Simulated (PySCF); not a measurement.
Be(GeH3)2 (BeGe₂H₆), SMILES [GeH3][Be][GeH3].

Geometry: PBE-D3(BJ)/def2-SVP. The structure was generated by enumeration; whether it is a known compound was not checked.

All values below come from PBE-D3(BJ)/def2-SVP (PySCF).

Frequencies are harmonic and unscaled.

A small imaginary wavenumber (i) marks a very flat motion, where grid noise or a shallow saddle decides the sign.

Modes within 1.5 cm⁻¹ of each other (mostly degenerate sets) share a row, with their intensities summed.

| mode | ν (cm⁻¹) | IR (km/mol) | Raman (Å⁴/amu) | depolarisation | moving atoms (share of kinetic energy) |
|---|---|---|---|---|---|
| 1 | 25i | 0.0 | 0.0 | – | H 100 % |
| 2–3 | 134 | 27.1 | 0.0 | – | Be 63 %, H 36 % |
| 4 | 174 | 0.0 | 11.0 | 0.17 | Ge 97 % |
| 5–6 | 340 | 0.0 | 2.2 | 0.75 | H 95 % |
| 7–8 | 447 | 7.6 | 0.3 | 0.75 | H 63 %, Be 31 % |
| 9 | 740 | 10.3 | 0.0 | – | Be 61 %, H 31 %, Ge 9 % |
| 10 | 764 | 340.4 | 0.0 | – | H 66 %, Be 34 % |
| 11 | 779 | 0.0 | 46.4 | 0.66 | H 97 % |
| 12–13 | 855 | 0.0 | 50.0 | 0.75 | H 99 % |
| 14–15 | 861 | 83.1 | 62.9 | 0.75 | H 99 % |
| 16 | 2042 | 134.3 | 0.0 | – | H 99 % |
| 17 | 2046 | 0.0 | 704.5 | 0.00 | H 99 % |
| 18–21 | 2053 | 400.8 | 655.5 | 0.75 | H 98 % |
